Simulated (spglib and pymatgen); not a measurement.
Space group Pnma (No. 62); a = 6.959 Å, b = 4.415 Å, c = 7.597 Å, α = β = γ = 90.00°

| atom | site | symmetry | x | y | z |
|---|---|---|---|---|---|
| Y | 4c | .m. | 0.0119 | 0.7500 | 0.2994 |
| Ga | 4c | .m. | 0.3235 | 0.2500 | 0.4219 |
| Pt | 4c | .m. | 0.2183 | 0.2500 | 0.0944 |

### Question
Expand the sites to the full conventional cell.

### Answer
12 atoms, in fractional coordinates:

```
atom       x       y       z
----  ------  ------  ------
Y     0.0119  0.7500  0.2994
Y     0.4881  0.2500  0.7994
Y     0.5119  0.7500  0.2006
Y     0.9881  0.2500  0.7006
Ga    0.1765  0.7500  0.9219
Ga    0.3235  0.2500  0.4219
Ga    0.6765  0.7500  0.5781
Ga    0.8235  0.2500  0.0781
Pt    0.2183  0.2500  0.0944
Pt    0.2817  0.7500  0.5944
Pt    0.7183  0.2500  0.4056
Pt    0.7817  0.7500  0.9056
```

The structure is the DFT-relaxed one (GGA, GGA+U or r2SCAN) of Materials Project entry mp-1103353. Worked out with spglib and pymatgen to 0.01 Å.
